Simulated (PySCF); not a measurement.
Gas-phase reaction: B2O + 2 ClO → 2 BOCl + O

Energies from PySCF, thermal terms from the rigid-rotor harmonic-oscillator model, ideal gas at 1 bar. Table values come from the NASA 1993 polynomials. After a fit of one offset per element over all species, the range-separated, M06-2X, PBE0/def2-QZVP and CCSD(T)/def2-TZVPP enthalpies, where run, lie to one side of the table for B2O (+77 kJ/mol), BOCl (-56 kJ/mol): a fault of the table's entry, another state or a shared error of the levels is possible; this was not checked at source. † marks an energy on the PBE0/def2-TZVP geometry and frequencies. Open shells (unrestricted): ClO (multiplicity 2), O (multiplicity 3); the rest are closed-shell singlets. Spin-orbit splitting is ignored; it lowers the true energy and changes the entropy of ClO, O. For this reaction the table lies outside the span of B3LYP, M06-2X, PBE0, r2SCAN, ωB97M-V, ωB97X-V in their largest bases here; which side is off was not settled. Strong static correlation: B2O. The table's entry may be an old estimate for B2O, ClO, BOCl (not checked at source).

PBE0/def2-SVP† gives ΔH°(298 K) = -953.8 kJ.

Problem. What does ωB97X-V/def2-TZVP† give, and where does the table lie?

Solution. ωB97X-V/def2-TZVP†: -850.8 kJ. Table: -682.1 kJ.
